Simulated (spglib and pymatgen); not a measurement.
Space group P4/nmm, origin choice 1 (No. 129); a = b = 4.256 Å, c = 9.835 Å, α = β = γ = 90.00°

```json
[
 {"atom": "Nd", "site": "2c", "symmetry": "4mm", "x": "0.0000", "y": "0.5000", "z": "0.2559"},
 {"atom": "Si", "site": "2b", "symmetry": "-4m2", "x": "0.5000", "y": "0.5000", "z": "0.5000"},
 {"atom": "Si", "site": "2c", "symmetry": "4mm", "x": "0.5000", "y": "0.0000", "z": "0.1306"},
 {"atom": "Pt", "site": "2a", "symmetry": "-4m2", "x": "0.0000", "y": "0.0000", "z": "0.0000"},
 {"atom": "Pt", "site": "2c", "symmetry": "4mm", "x": "0.5000", "y": "0.0000", "z": "0.3787"}
]
```

### Question
Decompose the zone-centre vibrations into irreducible representations and say which are IR or Raman active.

### Answer
Point group 4/mmm, 10 atoms in the primitive cell, 30 modes. Γ = 3A1g + 2B1g + 5Eg + 5A2u + 5Eu. Acoustic: A2u + Eu. IR active: 4A2u + 4Eu. Raman active: 3A1g + 2B1g + 5Eg. Silent: none. (Labels as in phonopy's character tables, standard setting.)

The structure is the DFT-relaxed one (GGA, GGA+U or r2SCAN) of Materials Project entry mp-1084815. Worked out with spglib and pymatgen to 0.01 Å.
